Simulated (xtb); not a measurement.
C3H8O, charge +1, doublet, at a GFN2-xTB geometry (a state made from the parent by changing its charge; the spin is typed, not shown lowest); xtb with GFN2-xTB with GBSA(chcl3).

Input for xtb:
```
$ xtb mol.xyz --gfn 2 --chrg 1 --uhf 1 --gbsa chcl3 --json

# file mol.xyz
12

C     -1.11686068     0.91448982    -0.18267305
C     -0.00600462    -0.10553909    -0.23022074
C      1.42178445     0.38014405     0.02525684
O     -0.23004934    -1.29325109     0.38519967
H     -0.85733112     1.80854267    -0.74313154
H     -1.30269267     1.20090080     0.85824662
H     -2.06150487     0.52287621    -0.56590955
H      0.10248991    -0.34324818    -1.33571515
H      1.48797609     0.65481127     1.08373012
H      2.15372029    -0.41439145    -0.12331973
H      1.67146351     1.23495232    -0.59517657
H     -1.14724139    -1.45300350     0.66550005
```

### Question
Write the output that xtb gives for this input, abridged.

### Answer

```
   ID    Z sym.   atoms
    1    6 C      1-3
    2    8 O      4
    3    1 H      5-12

           -------------------------------------------------
          |                Calculation Setup                |
           -------------------------------------------------

           -------------------------------------------------
          |                 G F N 2 - x T B                 |
           -------------------------------------------------

      * Solvation model:               GBSA
        Solvent                        chcl3
        Parameter file                 internal GFN2-xTB/GBSA
        Dielectric constant                4.8100E+00
        Reference state                gsolv [1 M gas/solution]
        Free energy shift                  4.1068E-03 Eh       2.5771E+00 kcal/mol
        Temperature                        2.9815E+02 K
        Density                            1.4900E+00 kg/L
        Solvent mass                       1.1938E+02 g/mol
        Interaction kernel             Still
        Born radius scaling (c1)           1.3539E+00
        Born radii integrator          GBOBC
        Born offset                        1.4626E-02 a0       2.7639E-02 AA
        H-bond correction              false
        Ion screening                  false
        Surface tension                    1.0000E-05 Eh       1.5569E+01 dyn/cm
        Grid points                               230 per atom

          ...................................................
          :                      SETUP                      :
          :.................................................:
          :  # basis functions                  24          :
          :  # atomic orbitals                  24          :
          :  # shells                           16          :
          :  # electrons                        25          :
          :  max. iterations                   250          :
          :  Hamiltonian                  GFN2-xTB          :
          :  restarted?                      false          :
          :  GBSA solvation                   true          :
          :  PC potential                    false          :
          :  electronic temp.          300.0000000     K    :
          :  accuracy                    1.0000000          :
          :  -> integral cutoff          0.2500000E+02      :
          :  -> integral neglect         0.1000000E-07      :
          :  -> SCF convergence          0.1000000E-05 Eh   :
          :  -> wf. convergence          0.1000000E-03 e    :
          :  Broyden damping             0.4000000          :
          :  net charge                          1          :
          :  unpaired electrons                  1          :
          ...................................................

 iter      E             dE          RMSdq      gap      omega  full diag
   1    -14.2664393 -0.142664E+02  0.295E+00   11.97       0.0  T
   2    -14.2894615 -0.230222E-01  0.182E+00   11.86       1.0  T
   3    -14.2914094 -0.194789E-02  0.885E-01   11.92       1.0  T
   4    -14.2924161 -0.100674E-02  0.170E-01   11.90       1.0  T
   5    -14.2924303 -0.142025E-04  0.525E-02   11.90       1.0  T
   6    -14.2924365 -0.618638E-05  0.251E-02   11.90       1.1  T
   7    -14.2924376 -0.108368E-05  0.683E-03   11.90       4.2  T
   8    -14.2924377 -0.631211E-07  0.237E-03   11.90      12.2  T
   9    -14.2924377 -0.230040E-07  0.682E-04   11.90      42.4  T
  10    -14.2924377 -0.656076E-09  0.299E-04   11.90      96.5  T

   *** convergence criteria satisfied after 10 iterations ***

         :::::::::::::::::::::::::::::::::::::::::::::::::::::
         ::                     SUMMARY                     ::
         :::::::::::::::::::::::::::::::::::::::::::::::::::::
         :: total energy             -14.124750643443 Eh    ::
         :: total w/o Gsasa/hb       -14.121006819096 Eh    ::
         :: gradient norm              0.005683511758 Eh/a0 ::
[...]
        13        1.0000           -0.4695390             -12.7768 (HOMO)
        14                         -0.0321679              -0.8753 (LUMO)
        15                          0.0068896               0.1875
        16                          0.0513331               1.3968
        17                          0.0683230               1.8592
        18                          0.1185785               3.2267
        19                          0.1374888               3.7413
        20                          0.1581311               4.3030
        21                          0.1633526               4.4450
        22                          0.1868891               5.0855
        23                          0.2049043               5.5757
        24                          0.2630092               7.1568
      -------------------------------------------------------------
                  HL-Gap            0.4373712 Eh           11.9015 eV
             Fermi-level           -0.3707133 Eh          -10.0876 eV

     #   Z          covCN         q      C6AA      α(0)
     1   6 C        3.750    -0.148    23.419     6.902
     2   6 C        3.720     0.160    18.120     6.080
     3   6 C        3.750    -0.132    23.095     6.854
     4   8 O        1.658    -0.291    18.852     5.861
     5   1 H        0.925     0.113     1.673     2.023
     6   1 H        0.924     0.150     1.395     1.847
     7   1 H        0.924     0.119     1.618     1.989
     8   1 H        0.916     0.258     0.848     1.440
     9   1 H        0.924     0.162     1.316     1.794
    10   1 H        0.924     0.125     1.570     1.960
    11   1 H        0.925     0.117     1.637     2.001
    12   1 H        0.804     0.366     0.551     1.167

 Mol. C6AA /au·bohr⁶  :        743.716668
 Mol. C8AA /au·bohr⁸  :      15782.195832
 Mol. α(0) /au        :         39.916525

Wiberg/Mayer (AO) data.
largest (>0.10) Wiberg bond orders for each atom

 ---------------------------------------------------------------------------
     #   Z sym  total        # sym  WBO       # sym  WBO       # sym  WBO
 ---------------------------------------------------------------------------
     1   6 C    3.967 --     2 C    1.024     5 H    0.973     7 H    0.941
                             6 H    0.887
     2   6 C    3.909 --     4 O    1.154     1 C    1.024     3 C    0.964
                             8 H    0.710
     3   6 C    3.943 --    11 H    0.974     2 C    0.964    10 H    0.953
                             9 H    0.877
     4   8 O    2.272 --     2 C    1.154    12 H    0.842
     5   1 H    0.987 --     1 C    0.973
     6   1 H    0.974 --     1 C    0.887
     7   1 H    0.985 --     1 C    0.941
     8   1 H    0.889 --     2 C    0.710
     9   1 H    0.969 --     3 C    0.877
    10   1 H    0.984 --     3 C    0.953
    11   1 H    0.986 --     3 C    0.974
    12   1 H    0.866 --     4 O    0.842
 ---------------------------------------------------------------------------

Topologies differ in total number of bonds
Writing topology from bond orders to xtbtopo.mol

molecular dipole:
                 x           y           z       tot (Debye)
 q only:       -0.343       0.374      -0.301
   full:       -0.556       0.344      -0.313       1.843
molecular quadrupole (traceless):
                xx          xy          yy          xz          yz          zz
 q only:        3.876       1.846      -1.841      -0.906      -0.329      -2.035
  q+dip:        3.889       2.438      -2.964      -1.351       0.206      -0.924
   full:        3.933       2.561      -2.798      -1.271       0.186      -1.136

           -------------------------------------------------
          | TOTAL ENERGY              -14.124750643443 Eh   |
          | GRADIENT NORM               0.005683511758 Eh/α |
          | HOMO-LUMO GAP              11.901475263884 eV   |
           -------------------------------------------------

normal termination of xtb
```
